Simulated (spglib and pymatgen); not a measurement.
Space group R-3m, hexagonal axes (No. 166); a = b = 6.326 Å, c = 11.091 Å, α = β = 90.00°, γ = 120.00°

```tsv
atom	site	symmetry	x	y	z
Li	18g	.2	0.3339	0.3339	0.5000
Li	3a	-3m	0.0000	0.0000	0.0000
Cu	6c	3m	0.0000	0.0000	0.3335
N	6c	3m	0.0000	0.0000	0.1676
N	3b	-3m	0.0000	0.0000	0.5000
```

### Question
Decompose the zone-centre vibrations into irreducible representations and say which are IR or Raman active.

### Answer
Point group -3m, 12 atoms in the primitive cell, 36 modes. Γ = 3A1g + 2A2g + 5Eg + A1u + 6A2u + 7Eu. Acoustic: A2u + Eu. IR active: 5A2u + 6Eu. Raman active: 3A1g + 5Eg. Silent: 2A2g + A1u. (Labels as in phonopy's character tables, standard setting.)

Structure: Materials Project mp-1222572, relaxed with DFT. (spglib and pymatgen; tolerance 0.01 Å.)
